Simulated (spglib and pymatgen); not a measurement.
```cif
data_Hg9O18S3
_chemical_formula_sum 'Hg9 S3 O18'
_space_group_name_H-M_alt 'P3121'
_space_group_IT_number 152
_space_group_name_Hall 'P 31 2"'
_cell_length_a 7.10964
_cell_length_b 7.10964
_cell_length_c 10.13307
_cell_angle_alpha 90.000
_cell_angle_beta 90.000
_cell_angle_gamma 120.000
loop_
_atom_site_label
_atom_site_type_symbol
_atom_site_symmetry_multiplicity
_atom_site_Wyckoff_symbol
_atom_site_fract_x
_atom_site_fract_y
_atom_site_fract_z
_atom_site_occupancy
Hg1 Hg 6 c 0.19442 0.50553 0.31695 1
Hg2 Hg 3 a 0.29074 0.29074 0.00000 1
S1 S 3 a 0.76781 0.76781 0.00000 1
O1 O 6 c 0.41185 0.11389 0.43011 1
O2 O 6 c 0.14710 0.47522 0.04801 1
O3 O 6 c 0.19432 0.15851 0.26165 1
```

**Question.** List the strongest reflections for Ag Kα radiation (λ = 0.560885 Å).

**Answer.** Simulated powder pattern, Ag Kα, λ = 0.560885 Å (kinematic, ideal powder, no thermal factors, no anomalous dispersion; the 30 strongest lines at most, above 1 %, up to 2θ = 30°):

```json
[
 {"2θ (°)": "5.22", "I/Imax (%)": "9.1", "hkl": "(1 0 -1 0)"},
 {"2θ (°)": "6.11", "I/Imax (%)": "20", "hkl": "(1 0 -1 1)+(0 1 -1 1)"},
 {"2θ (°)": "9.53", "I/Imax (%)": "49", "hkl": "(0003)"},
 {"2θ (°)": "10.45", "I/Imax (%)": "4.9", "hkl": "(2 0 -2 0)"},
 {"2θ (°)": "10.87", "I/Imax (%)": "6.6", "hkl": "(0 1 -1 3)+(1 0 -1 3)"},
 {"2θ (°)": "10.93", "I/Imax (%)": "100", "hkl": "(2 0 -2 1)+(0 2 -2 1)"},
 {"2θ (°)": "11.06", "I/Imax (%)": "6.9", "hkl": "(1 1 -2 2)"},
 {"2θ (°)": "12.24", "I/Imax (%)": "59", "hkl": "(0 2 -2 2)+(2 0 -2 2)"},
 {"2θ (°)": "13.75", "I/Imax (%)": "11", "hkl": "(1 0 -1 4)+(0 1 -1 4)"},
 {"2θ (°)": "13.84", "I/Imax (%)": "10", "hkl": "(2 1 -3 0)"},
 {"2θ (°)": "16.49", "I/Imax (%)": "36", "hkl": "(2 0 -2 4)+(0 2 -2 4)"},
 {"2θ (°)": "16.83", "I/Imax (%)": "9.4", "hkl": "(1 2 -3 3)+(2 1 -3 3)"},
 {"2θ (°)": "18.16", "I/Imax (%)": "21", "hkl": "(2 2 -4 0)"},
 {"2θ (°)": "18.33", "I/Imax (%)": "6.0", "hkl": "(1 1 -2 5)"},
 {"2θ (°)": "18.44", "I/Imax (%)": "6.4", "hkl": "(2 2 -4 1)"},
 {"2θ (°)": "19.07", "I/Imax (%)": "17", "hkl": "(0 2 -2 5)+(2 0 -2 5)"},
 {"2θ (°)": "19.12", "I/Imax (%)": "5.1", "hkl": "(0006)"},
 {"2θ (°)": "19.17", "I/Imax (%)": "4.9", "hkl": "(1 3 -4 1)+(3 1 -4 1)"},
 {"2θ (°)": "19.25", "I/Imax (%)": "7.3", "hkl": "(2 2 -4 2)"},
 {"2θ (°)": "20.54", "I/Imax (%)": "26", "hkl": "(2 2 -4 3)"},
 {"2θ (°)": "21.24", "I/Imax (%)": "11", "hkl": "(0 4 -4 1)+(4 0 -4 1)"},
 {"2θ (°)": "21.95", "I/Imax (%)": "10", "hkl": "(4 0 -4 2)+(0 4 -4 2)"},
 {"2θ (°)": "23.10", "I/Imax (%)": "7.1", "hkl": "(0 4 -4 3)+(4 0 -4 3)"},
 {"2θ (°)": "24.62", "I/Imax (%)": "7.3", "hkl": "(0 4 -4 4)+(4 0 -4 4)"},
 {"2θ (°)": "24.72", "I/Imax (%)": "8.0", "hkl": "(2 0 -2 7)+(0 2 -2 7)"},
 {"2θ (°)": "26.45", "I/Imax (%)": "5.2", "hkl": "(4 0 -4 5)+(0 4 -4 5)"},
 {"2θ (°)": "26.48", "I/Imax (%)": "9.6", "hkl": "(2 2 -4 6)"},
 {"2θ (°)": "27.70", "I/Imax (%)": "5.1", "hkl": "(0 2 -2 8)+(2 0 -2 8)"},
 {"2θ (°)": "28.08", "I/Imax (%)": "12", "hkl": "(4 2 -6 1)+(2 4 -6 1)"},
 {"2θ (°)": "28.63", "I/Imax (%)": "10", "hkl": "(2 4 -6 2)+(4 2 -6 2)"}
]
```

The structure is the DFT-relaxed one (GGA, GGA+U or r2SCAN) of Materials Project entry mp-560316. (spglib and pymatgen; tolerance 0.01 Å.)
